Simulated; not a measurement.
# A self-consistent single point of CdIn (P1, 2 atoms in the cell) with the unnamed code

Computed with PBEsol, PAW files made with PBE (plane waves; the unnamed code).

Input as run:

Input for the unnamed code:
```yaml
crystal:
  lattice:
    - [3.14011000, 0.00000000, 0.00000000]
    - [-1.57005500, 2.71941500, 0.00000000]
    - [0.00000000, 0.00000000, 5.77185000]
  atoms:
    - { symbol: Cd, position: [0.01603100, 0.01812400, 0.49114100] }
    - { symbol: In, position: [0.65063600, 0.31520900, 0.00885900] }
kpoints:
  mp_grid: { grid: [8, 8, 4] }
hamiltonian:
  xc: pbesol
  pseudopotentials: { paw: { folder: ./paw }, kind: paw }
scf:
  occupations: { method: fermi_dirac, width: 0.05 eV }
output:
  forces: true
  eigenvalues: true
  stress: true
```

Output, abridged:

```
WARN basis.ecutwfc = 420 eV, the default
Pseudopotentials: kind: paw
Pseudopotential: Cd, paw, valence charge 20
Pseudopotential: In, paw, valence charge 13
Crystal: 2 atoms, lattice volume = 49.287 Å³
Basis set: ecut = 420 eV, 931 PW (Γ), exchange–correlation on 48×48×80 points (8 copies of the dense FFT grid, shifted against one another)
Bands: 21, of which v1, the nominal top of the filled ones, is band 17 counted from 1 (16 counted from 0)
Symmetry: 1 space group operations
Space group: P1 (ITA 1), of the structure as read, at distance tolerance 3.7e-5 Å
k-points: 132 of 256 (time reversal used)
PAW frozen core: Cd, regenerated for the run's functional, and the local potential with it
PAW frozen core: In, regenerated for the run's functional, and the local potential with it
Initial density: superposition of atomic densities (chi_scale 0.1, normalization cell, long waves kept (reshape's long-wave potential 0.01 eV rms))
Initial wavefunctions: pseudopotential atomic-orbital guess
Eigensolver: davidson
Functional: x = pbesol(κ = 0.804, μ = 0.12345679012345678), c = pbesol(β = 0.046)
SCF iter   1: F=—  HF=-13709.589643 eV  |F-HF|=—  |Δ(HF+E_count)|=         —  Δρ=2.25e-2  dr2=3.98e-1  ethr=3.10e-3  ⟨swp⟩=5.4  Hψ=11974  notcnv=0
all-band conjugate gradients solve this SCF's bands
preconditioner: auto → none
SCF iter   2: F=—  HF=-13709.490384 eV  |F-HF|=—  |Δ(HF+E_count)|=   9.93e-2  Δρ=1.23e-2  dr2=1.00e-1  ethr=1.21e-3  ⟨swp⟩=3.0  Hψ=5896  notcnv=0  defer=16
SCF iter   3: F=—  HF=-13709.469797 eV  |F-HF|=—  |Δ(HF+E_count)|=   2.06e-2  Δρ=5.48e-3  dr2=2.23e-2  ethr=3.03e-4  ⟨swp⟩=2.8  Hψ=5418  notcnv=0  defer=28
SCF iter   4: F=—  HF=-13709.465771 eV  |F-HF|=—  |Δ(HF+E_count)|=   4.03e-3  Δρ=2.27e-3  dr2=2.44e-3  ethr=6.76e-5  ⟨swp⟩=2.0  Hψ=3453  notcnv=0  defer=28
SCF iter   5: F=—  HF=-13709.465463 eV  |F-HF|=—  |Δ(HF+E_count)|=   3.08e-4  Δρ=4.97e-4  dr2=9.12e-5  ethr=7.39e-6  ⟨swp⟩=2.0  Hψ=3725  notcnv=0  defer=28
SCF iter   6: F=—  HF=-13709.465464 eV  |F-HF|=—  |Δ(HF+E_count)|=   3.65e-7  Δρ=1.18e-4  dr2=3.76e-6  ethr=2.76e-7  ⟨swp⟩=2.1  Hψ=4225  notcnv=0  defer=28
SCF iter   7: F=—  HF=-13709.465467 eV  |F-HF|=—  |Δ(HF+E_count)|=   2.84e-6  Δρ=5.34e-5  dr2=5.21e-6  ethr=1.14e-8  ⟨swp⟩=2.0  Hψ=4424  notcnv=0  defer=28
SCF iter   8: F=-13709.465466 eV  HF=-13709.465466 eV  |F-HF|=5.19e-8  |Δ(HF+E_count)|=   1.08e-6  Δρ=7.23e-6  dr2=6.65e-8  ethr=3.03e-10  ⟨swp⟩=4.8  Hψ=12778  notcnv=0
SCF 1 converged in 8 iterations: F = -13709.465466 eV  dr2 = 6.65e-8
SCF converged after 8 iterations
Free energy (F): -13709.465466 eV
Harris-Foulkes:  -13709.465466 eV  (|F-HF|=5.19e-8)
Internal energy: -13709.456916 eV  (E = F + TS)
E sigma→0 (E₀):  -13709.461191 eV
Entropy (-TS):   -0.008549 eV (-4.275 meV/atom)
Fermi energy:    11.728423 eV
--- Per-component energies (eV) ---
  E_band       = -455.260410
  E_kinetic    = 657.885447
  E_local      = -4409.989126  (includes V_loc(G=0)·N_el)
  E_nonlocal   = 449.651624
  E_hartree    = 1981.054335
  E_xc         = -298.358605
  E_vxc        = -286.614627  (∫ρ·V_xc dr)
  E_paw        = -8163.905372  (= ΣΔE_a)
  E_vpaw       = -828.305466  (= ΣTr[D̂ρ^β])
  E_aug_tail   = 0.000443  (compensation charges beyond the density's cutoff)
  E_ewald      = -3926.373527
  E_core_change = 0.577864  (= ΣΔE_core)
  E_smearing   = -0.008549  (= −TS)
  E_closure    = 0.000000  (closes the sum)
  Σ components = -13709.465466   (vs F -13709.465466, Δ=0.00e0)
--- Forces (eV/Å), atoms counted from 1 ---
  atom   1  Cd    -0.00265606    -0.00301358     0.15358705
  atom   2  In     0.00265806     0.00301934    -0.15358385
  max |Σ_I F_I| component: 5.76e-6 eV/Å
--- Stress (GPa, compression-positive) ---
       -1.533317      -0.050103      -0.024354
       -0.050103      -1.255159      -0.038752
       -0.024354      -0.038752      -1.087764
  P = ⅓ Tr σ = -1.2921 GPa (-12.921 kbar)
  The stress holds the Pulay correction. Without it, at fixed plane waves, as pw.x and ABINIT print it: P = -1.3125 GPa
--- Band table (eV; the first three rows and the last of 132) ---
  k-point 0: bands = ["-91.0606", "-52.1461", "-52.1189", "-52.1178", "-3.1830", "-3.0637", "-3.0633", "-2.7791", "-2.7757", "2.2498", "2.5267", "2.8110", "2.8115", "3.2462", "3.2480", "7.5655", "8.3527", "20.8539", "22.6987", "22.8914", "23.9339"]
  k-point 1: bands = ["-91.0606", "-52.1461", "-52.1189", "-52.1178", "-3.1808", "-3.0639", "-3.0635", "-2.7788", "-2.7758", "2.4081", "2.6279", "2.8119", "2.8122", "3.2450", "3.2480", "5.7401", "10.8365", "18.0041", "22.8730", "22.9764", "23.9278"]
  k-point 2: bands = ["-91.0606", "-52.1461", "-52.1189", "-52.1178", "-3.1787", "-3.0641", "-3.0636", "-2.7786", "-2.7759", "2.4563", "2.8126", "2.8127", "2.9937", "3.2439", "3.2483", "4.6851", "13.9596", "14.4919", "23.0662", "23.0863", "23.9507"]
  k-point 131: bands = ["-91.0589", "-52.1444", "-52.1435", "-52.1253", "-3.3026", "-3.0815", "-2.8406", "-2.7728", "-2.5980", "2.3281", "2.6185", "3.1264", "3.1876", "3.5605", "8.5372", "9.0072", "10.0327", "11.0112", "17.8062", "18.3430", "18.5080"]
```

The run converged in 8 iterations.

The starting cell comes from a database of computed structures (which also holds hypothetical and non-ambient phases and stackings), without a prior relaxation at this level. Its atoms were displaced at random from the sites of space group no. 187. The unnamed code's pressure includes its estimate of the finite-basis (Pulay) stress.
